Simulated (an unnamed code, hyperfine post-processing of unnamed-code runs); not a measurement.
# Hyperfine shifts in Li3Mn3O4F4 from spin-polarised DFT, part 2 of 2

How far does Mn shift the 7Li, 19F and 17O resonances of Li3Mn3O4F4 at 340 K?

DFT, PBEsol+U, plane-wave PAW, default files, collinear spin, scalar-relativistic.

So far, absolute magnetization (μB): step 2 (the ferromagnetic state) 12.8.

## (3) One ion reversed at a time (continued)

The parallel state has -17665.0611 eV at zero smearing. Each flip reverses one ion with all its periodic images. It gives an energy and, by half the change of the contact field, the share of that set of ions in each shift at 340 K (ppm; atoms of one site can get unlike shares):

```
atom reversed  energy (eV)  change (meV)  Li(1)  Li(2)            F  O(1)  O(2)
          Mn1  -17665.0373          23.8    166    232  434 / 12100  -268  -228
          Mn3  -17664.9352         125.9    182     82        10300   -93  -149
```

In mean-field theory Θ = ΔE (S + 1) / (6 S k_B), as a plain mean over the flips, not weighted by how often each ion occurs: Θ = 217 K. Couplings between an ion and its own images are missing, but in this cell they lie beyond the nearest magnetic neighbours. Θ = 0 is used for the shifts.

## (4) Cost against result

Spin transfer to the ligands hangs on how far the functional delocalises the open shell, so other levels show how much the fields depend on it.

Contact fields (T) with all moments parallel; times on 4 threads of Intel Xeon 6975P-C (Granite Rapids), shared host. HSE06 ran on a 3×3×3 mesh, against 4×4×4 for the first row. Each level takes the cutoff that its files ask for.

```
              level  moment (μB)   time  Li(1)   Li(2)     F    O(1)    O(2)
PBEsol +U Mn 3.9 eV        12.00  9.4 s  0.130   0.138  5.76  -0.165  -0.173
   LDA +U Mn 3.9 eV        12.00  7.7 s  0.139   0.148  5.51  -0.540  -0.556
  r2SCAN +U Mn 1 eV        12.00   17 s  0.152   0.102  6.88    1.27    1.39
              HSE06        12.00   44 s  0.130  0.0760  5.92   0.533   0.186
```

## (5) Scaling to the paramagnet

The shift is δ = B · g μB (S + 1) / (3 k_B (T − Θ)) with g = 2; at 340 K and Θ = 0 K one tesla gives 3951 ppm. The anisotropy is a sum over point dipoles on the Mn ions, scaled alike; on atoms bound to Mn, spin in their own p shell adds an anisotropy that this leaves out.

```
 site  nucleus  δ_iso (ppm)  with the calculated Θ  reduced anisotropy (ppm)  asymmetry
Li(1)      7Li          513                   1420                       804       0.07
Li(2)      7Li          546                   1510                      2710       0.05
    F      19F        22800                  63100                     -2710       0.64
 O(1)      17O         -651                  -1800                     -4100       0.54
 O(2)      17O         -682                  -1890                     -2300       0.89
```

The reduced anisotropy is δ_zz − δ_iso, with zz the principal value farthest from δ_iso. The Weiss constant adds its own doubt: exchange couplings from semilocal functionals with a U can miss even their sign, and a Θ lower by 100 K would lower every shift by 23 %.

7Li MAS at 11.7 T (193.6 MHz), 30 kHz, 340 K; contact and dipolar shift alone, no orbital or quadrupolar part; the isotropic lines and the strongest sidebands, 30 of 39 lines. Lines of the NMR spectrum (strongest = 100):

```
position (ppm)         label  intensity
        -848.6      Li(2) -9         10
        -693.7      Li(2) -8         21
        -538.7      Li(2) -7         23
        -383.8      Li(2) -6         17
        -228.8      Li(2) -5         13
        -106.7      Li(1) -4        4.9
         -73.9      Li(2) -4        5.5
          48.2      Li(1) -3         28
          81.1      Li(2) -3        6.3
         203.2      Li(1) -2        100
         236.0      Li(2) -2        7.8
         358.1      Li(1) -1         91
         391.0      Li(2) -1         10
         513.1  Li(1) centre         50
         545.9  Li(2) centre        7.0
         668.0      Li(1) +1         11
         823.0      Li(1) +2         52
         855.8      Li(2) +2        7.3
         977.9      Li(1) +3         34
        1010.7      Li(2) +3        6.9
        1132.9      Li(1) +4         26
        1287.8      Li(1) +5         10
        1320.6      Li(2) +5        6.1
        1475.6      Li(2) +6        6.3
        1785.5      Li(2) +8        6.3
        1940.4      Li(2) +9        4.9
        2095.4     Li(2) +10        4.7
        2560.2     Li(2) +13        5.2
        2715.2     Li(2) +14        5.4
        2870.1     Li(2) +15        4.5
```

17O MAS at 11.7 T (67.6 MHz), 30 kHz, 340 K; contact and dipolar shift alone, no orbital or quadrupolar part; the isotropic lines and the strongest sidebands, 30 of 32 lines. Lines of the NMR spectrum (strongest = 100):

```
position (ppm)        label  intensity
       -4647.9      O(1) -9        9.1
       -4203.9      O(1) -8         18
       -3759.8      O(1) -7         29
       -3346.7      O(2) -6        5.2
       -3315.8      O(1) -6         33
       -2902.6      O(2) -5         16
       -2871.7      O(1) -5         29
       -2458.6      O(2) -4         39
       -2427.6      O(1) -4         21
       -2014.5      O(2) -3         67
       -1983.6      O(1) -3         37
       -1570.4      O(2) -2         54
       -1539.5      O(1) -2         35
       -1126.4      O(2) -1         71
       -1095.5      O(1) -1         29
        -682.3  O(2) centre        100
        -651.4  O(1) centre         50
        -238.3      O(2) +1         83
        -207.3      O(1) +1         60
         205.8      O(2) +2         71
         236.7      O(1) +2         63
         649.9      O(2) +3         65
         680.8      O(1) +3         60
        1093.9      O(2) +4         36
        1124.8      O(1) +4         52
        1538.0      O(2) +5         13
        1568.9      O(1) +5         48
        2012.9      O(1) +6         30
        2457.0      O(1) +7         13
        2901.1      O(1) +8        4.5
```

## (6) Results

```yaml
spin_of_mn: 2.00
weiss_constant_mean_field_rough_not_used: 217 K
7li_contact_shift_at_340_k_theta_0_k: 513, 546 ppm
19f_contact_shift_at_340_k_theta_0_k: 22800 ppm
17o_contact_shift_at_340_k_theta_0_k: -651, -682 ppm
```

What this shows: At 340 K the Mn moments shift 7Li on Li(1) by 513 ppm, 7Li on Li(2) by 546 ppm, 19F on F by 22800 ppm, 17O on O(1) by -651 ppm and 17O on O(2) by -682 ppm, scaled with a pure Curie law. No measured Weiss constant is at hand, and the one from single flips is too rough to scale with, so the shifts are given for a pure Curie law; the couplings found are strong, so their size is uncertain by a factor of two or more. The calculated Θ of 217 K would multiply them by 2.77. Over the levels shown that keep the moment, the field at Li(1) runs from 0.130 T (PBEsol +U Mn 3.9 eV) to 0.152 T (r2SCAN +U Mn 1 eV); among the sites in the table it changes sign at O(1) and O(2). On O(1) and O(2) the levels differ even in sign, so neither size nor sign of that shift is settled. 2 further runs of this session (trial settings, or flips that did not finish) are not shown. All this holds only well above the ordering temperature and the strongest exchange, neither of which is computed. The orbital (chemical) shift and the pseudocontact shift from g anisotropy are not included. For anions bound to the magnetic ion the point-dipole anisotropy lacks the spin in their own p orbitals, and their lines are broad and relax fast. On O(1) and O(2) total and valence fields differ by over a quarter of the total (by up to 8.6 times the total); that core part hangs on the functional and on the program's treatment of the cores, and where it exceeds the total neither size nor sign of the shift is settled. The dipole sum is for a spherical crystallite; bulk susceptibility, which broadens real lines, and quadrupolar couplings are left out.

[Logs are printed without paths, hosts, clocks, repeated set-up lines and the standing remarks that a program may print on its own settings, such as how far it seeks lower states.]

[Hosts, paths, dates, database ids (printed as entryN), source tags and the programs' standing remarks are cut or masked in the printed files.]
